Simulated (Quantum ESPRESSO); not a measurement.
The steps of a band-structure calculation for a (001) slab of Be (cut from a parent of space group no. 194; 6 atoms in the cell) with Quantum ESPRESSO.

Method: PBE, GBRV 1.5 ultrasoft (PBE) pseudopotentials (plane waves; Quantum ESPRESSO).

Step 1 (scf):

```fortran
&CONTROL
 calculation = 'scf'
 prefix = 'pwscf'
 outdir = './tmp'
 pseudo_dir = './'
 tprnfor = .true.
 tstress = .true.
/
&SYSTEM
 ibrav = 0
 celldm(1) = 4.34957484
 nat = 6
 ntyp = 1
 ecutwfc = 40
 ecutrho = 200
 occupations = 'smearing'
 smearing = 'cold'
 degauss = 0.0147
 nbnd = 24
/
&ELECTRONS
 conv_thr = 1e-8
 mixing_beta = 0.4
/
ATOMIC_SPECIES
Be     9.0122  be_pbe_v1.4.uspp.F.UPF
ATOMIC_POSITIONS {crystal}
Be    0.33333333    0.66666667    0.37195700
Be    0.66666667    0.33333333    0.28659900
Be    0.33333333    0.66666667    0.54267900
Be    0.66666667    0.33333333    0.45732100
Be    0.33333333    0.66666667    0.71340100
Be    0.66666667    0.33333333    0.62804300
K_POINTS {automatic}
22 22 1  0 0 0
CELL_PARAMETERS {alat}
   1.00000000     0.00000000     0.00000000
  -0.50000000     0.86602540     0.00000000
   0.00000000     0.00000000     9.09555435
```

Step 2 (bands):

```fortran
&CONTROL
 calculation = 'bands'
 prefix = 'pwscf'
 outdir = './tmp'
 pseudo_dir = './'
 verbosity = 'high'
/
&SYSTEM
 ibrav = 0
 celldm(1) = 4.34957484
 nat = 6
 ntyp = 1
 ecutwfc = 40
 ecutrho = 200
 occupations = 'smearing'
 smearing = 'cold'
 degauss = 0.0147
 nbnd = 24
/
&ELECTRONS
 conv_thr = 1e-8
 startingwfc = 'random'
 diago_thr_init = 1.0d-6
 diagonalization = 'cg'
/
ATOMIC_SPECIES
Be     9.0122  be_pbe_v1.4.uspp.F.UPF
ATOMIC_POSITIONS {crystal}
Be    0.33333333    0.66666667    0.37195700
Be    0.66666667    0.33333333    0.28659900
Be    0.33333333    0.66666667    0.54267900
Be    0.66666667    0.33333333    0.45732100
Be    0.33333333    0.66666667    0.71340100
Be    0.66666667    0.33333333    0.62804300
K_POINTS {crystal_b}
4
  0.00000000   0.00000000   0.00000000  16  ! G
  0.50000000   0.00000000   0.00000000   9  ! M
  0.33333333   0.33333333   0.00000000  18  ! K
  0.00000000   0.00000000   0.00000000   1  ! G
CELL_PARAMETERS {alat}
   1.00000000     0.00000000     0.00000000
  -0.50000000     0.86602540     0.00000000
   0.00000000     0.00000000     9.09555435
```

Step 3 (bands.x):

```fortran
&BANDS
 prefix = 'pwscf'
 outdir = './tmp'
 filband = 'bands.dat'
 lsym = .false.
/
```

Output of bands (abridged):

```
     Atomic positions and unit cell read from directory:
     ./tmp/pwscf.save/

     Message from routine setup:
     using ibrav=0 with symmetry is DISCOURAGED, use correct ibrav instead
     G-vector sticks info
     --------------------
     sticks:   dense  smooth     PW     G-vecs:    dense   smooth      PW
     Sum         253     211     73                30911    22209    4147

     bravais-lattice index     =            0
   [... lines left out ...]
     unit-cell volume          =     648.1869 (a.u.)^3
   [... lines left out ...]
        k(    1) = (   0.0000000   0.0000000   0.0000000), wk =   0.0454545
        k(    2) = (   0.0312500   0.0180422   0.0000000), wk =   0.0454545
        k(    3) = (   0.0625000   0.0360844   0.0000000), wk =   0.0454545
   [... 41 lines left out ...]

     Dense  grid:    30911 G-vectors     FFT dimensions: (  20,  20, 180)

     Smooth grid:    22209 G-vectors     FFT dimensions: (  18,  18, 160)

     The potential is recalculated from file :
     ./tmp/pwscf.save/charge-density

     negative rho (up, down):  2.834E-05 0.000E+00

     Band Structure Calculation
     CG style diagonalization

     ethr =  1.00E-06,  avg # of iterations = 34.5

     End of band structure calculation

          k = 0.0000 0.0000 0.0000 (  2845 PWs)   bands (ev):

   -98.0674 -98.0547 -97.8401 -97.8400 -97.8061 -97.8060  -9.0112  -8.2111
    -7.1277  -5.6745  -3.9342  -1.2221  -0.7368   4.5494   5.8830   6.8619
     7.3745   9.5425  10.0484  13.2295  13.4833  17.4025  17.4026  17.4286

          k = 0.0312 0.0180 0.0000 (  2837 PWs)   bands (ev):

   -98.0672 -98.0545 -97.8399 -97.8398 -97.8059 -97.8059  -8.9838  -8.1835
    -7.0999  -5.6461  -3.9043  -1.1925  -0.7031   4.5652   5.9148   6.8943
     7.4023   9.5695  10.0759  13.2489  13.5086  17.1685  17.2214  17.4294

   [... 42 blocks of this kind left out ...]
```

Output of bands.x (abridged):

```
     Reading xml data from directory:

     ./tmp/pwscf.save/

     G-vector sticks info
     --------------------
     sticks:   dense  smooth     PW     G-vecs:    dense   smooth      PW
     Sum         253     211     73                30911    22209    4147

     negative rho (up, down):  2.834E-05 0.000E+00
     Reading collected, re-writing distributed wavefunctions
     high-symmetry point:  0.0000 0.0000 0.0000   x coordinate   0.0000
     high-symmetry point:  0.5000 0.2887 0.0000   x coordinate   0.5774
     high-symmetry point:  0.3333 0.5774 0.0000   x coordinate   0.9107
     high-symmetry point:  0.0000 0.0000 0.0000   x coordinate   1.5774

     Plottable bands (eV) written to file bands.dat.gnu
     Bands written to file bands.dat

   JOB DONE.
```

The starting cell comes from a database of computed structures (which also holds hypothetical and non-ambient phases and stackings), without a prior relaxation at this level. The slab is cut from that crystal, and its faces are unrelaxed. Its lattice was rescaled in the plane by a random factor within 2.5 % of one.
